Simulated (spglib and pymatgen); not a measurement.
**SiAgPt₅ structure problem**

```
CELL_PARAMETERS angstrom
      3.97376     0.00000     0.00000
      0.00000     3.97376     0.00000
      0.00000     0.00000     7.10369
ATOMIC_POSITIONS crystal
  Si 0.00000 0.00000 0.50000
  Ag 0.50000 0.50000 0.00000
  Pt 0.00000 0.50000 0.29578
  Pt 0.00000 0.50000 0.70422
  Pt 0.50000 0.00000 0.29578
  Pt 0.50000 0.00000 0.70422
  Pt 0.00000 0.00000 0.00000
```

**Question.** Convert this structure to an XYZ file.

**Answer.** 
```xyz
7
Lattice="3.9738 0.0000 0.0000 0.0000 3.9738 0.0000 0.0000 0.0000 7.1037" Properties=species:S:1:pos:R:3 pbc="T T T"
Si     0.0000     0.0000     3.5518
Ag     1.9869     1.9869     0.0000
Pt     0.0000     1.9869     2.1011
Pt     0.0000     1.9869     5.0026
Pt     1.9869     0.0000     2.1011
Pt     1.9869     0.0000     5.0026
Pt     0.0000     0.0000     0.0000
```

Structure: Materials Project mp-1025220, relaxed with DFT. (spglib and pymatgen; tolerance 0.01 Å.)
